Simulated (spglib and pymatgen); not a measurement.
Space group P4/mbm (No. 127); a = 7.750 Å, b = 7.750 Å, c = 3.870 Å, α = 90.00°, β = 90.00°, γ = 90.00°

```json
[
 {"atom": "Sm", "site": "4h", "symmetry": "m.2m", "x": "0.1706", "y": "0.3294", "z": "0.5000"},
 {"atom": "Mg", "site": "2a", "symmetry": "4/m..", "x": "0.0000", "y": "0.0000", "z": "0.0000"},
 {"atom": "Pd", "site": "4g", "symmetry": "m.2m", "x": "0.3701", "y": "0.1299", "z": "0.0000"}
]
```

All Sm atoms are moved by 0.15 Å along [100], the rest is kept.

Problem. Give the symmetry of the changed crystal and its independent sites.

Solution. Orthorhombic, point group mm2 (order 4, from 16), Pearson symbol oP10. (No energy is implied.) Sites in one of the equivalent settings:

Space group Pmc2₁ (No. 26); a = 3.870 Å, b = 7.750 Å, c = 7.750 Å, α = 90.00°, β = 90.00°, γ = 90.00°

```tsv
atom	site	symmetry	x	y	z
Sm	2b	m..	0.5000	0.4206	0.1900
Sm	2b	m..	0.5000	0.0794	0.8487
Mg	2a	m..	0.0000	0.7500	0.0000
Pd	2a	m..	0.0000	0.1201	0.1299
Pd	2a	m..	0.0000	0.6201	0.3701
```

The structure is the DFT-relaxed one (GGA, GGA+U or r2SCAN) of Materials Project entry mp-1207144. By spglib and pymatgen, symprec 0.01 Å.
